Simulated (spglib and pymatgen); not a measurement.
Space group I4/m (No. 87); a = b = 5.577 Å, c = 7.979 Å, α = β = γ = 90.00°

| atom | site | symmetry | x | y | z |
|---|---|---|---|---|---|
| Sr | 4d | -4.. | 0.0000 | 0.5000 | 0.2500 |
| Mg | 2a | 4/m.. | 0.0000 | 0.0000 | 0.0000 |
| W | 2b | 4/m.. | 0.0000 | 0.0000 | 0.5000 |
| O | 4e | 4.. | 0.0000 | 0.0000 | 0.2585 |
| O | 8h | m.. | 0.2234 | 0.2941 | 0.0000 |

In the conventional cell, repeated periodically, the Sr atom at (0.0000, 0.5000, 0.2500) of the first cell is replaced by Sc; no atom relaxes.

### Question
What space group results, and how do the sites split?

### Answer
Tetragonal, point group -4 (order 4, from 8), Pearson symbol tP20. Geometry alone; nothing is said of energy. Sites in one of the equivalent settings:

Space group P-4 (No. 81); a = 5.5769 Å, b = 5.5769 Å, c = 7.9790 Å, α = 90.00°, β = 90.00°, γ = 90.00°

```
atom  site  symmetry       x       y       z
----  ----  --------  ------  ------  ------
Sc      1c      -4..  0.5000  0.5000  0.0000
Sr      1a      -4..  0.0000  0.0000  0.0000
Mg      2g       2..  0.0000  0.5000  0.2500
W       2g       2..  0.5000  0.0000  0.2500
O       2g       2..  0.5000  0.0000  0.0085
O       4h         1  0.2941  0.2766  0.2500
O       4h         1  0.2059  0.2234  0.7500
Sr      1b      -4..  0.0000  0.0000  0.5000
Sr      1d      -4..  0.5000  0.5000  0.5000
O       2g       2..  0.5000  0.0000  0.4915
```

Structure: Materials Project mp-19420, relaxed with DFT. (spglib and pymatgen; tolerance 0.01 Å.)
